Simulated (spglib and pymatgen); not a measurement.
The cell below is in an arbitrary setting: basis, origin, orientation and order of atoms are not standard.

```
CELL_PARAMETERS angstrom
      0.00000     4.44192    -3.17830
     -7.69363    -4.44192     3.17830
     -3.84681     6.66288     0.00000
ATOMIC_POSITIONS crystal
  Cl 0.14671 0.88580 0.45924
  Cl 0.59864 0.33774 0.00730
  Cl 0.59864 0.33774 0.45924
  Cs 0.04380 0.83604 0.01069
  Ge 0.97528 0.31891 0.04495
```

Q: Find the space group, the conventional cell and the occupied Wyckoff positions.

A: Trigonal, point group 3m, Pearson symbol hR5; the primitive cell holds 5 atoms. Sites, in one of the equivalent choices of origin:

Space group R3m, hexagonal axes (No. 160); a = 7.6936 Å, b = 7.6936 Å, c = 9.5349 Å, α = 90.00°, β = 90.00°, γ = 120.00°

| atom | site | symmetry | x | y | z |
|---|---|---|---|---|---|
| Cs | 3a | 3m | 0.0000 | 0.0000 | 0.9984 |
| Ge | 3a | 3m | 0.0000 | 0.0000 | 0.5155 |
| Cl | 9b | .m | 0.1827 | 0.3654 | 0.3140 |

Structure: Materials Project mp-22988, relaxed with DFT. Worked out with spglib and pymatgen to 0.01 Å.
